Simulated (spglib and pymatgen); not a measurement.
```
Lu3SnC
1.0
    4.72822     0.00000     0.00000
    0.00000     4.72822     0.00000
    0.00000     0.00000     4.72822
Lu Sn C
3 1 1
Direct
  0.50000   0.00000   0.50000
  0.00000   0.50000   0.50000
  0.50000   0.50000   0.00000
  0.00000   0.00000   0.00000
  0.50000   0.50000   0.50000
```

Task: Compute the reciprocal basis b1, b2, b3 (a_i·b_j = 2π δ_ij).

Result: rows in 1/Å:
```
1.3289  0.0000  0.0000
0.0000  1.3289  0.0000
0.0000  0.0000  1.3289
```

Zone volume 2.347 Å⁻³.

Task: Reduce the Γ-centred 10×10×10 Monkhorst–Pack mesh by symmetry and time reversal: how many points are left?

Result: 56 of 1000.

Structure: Materials Project mp-10609, relaxed with DFT. Analysis: spglib and pymatgen, 0.01 Å.
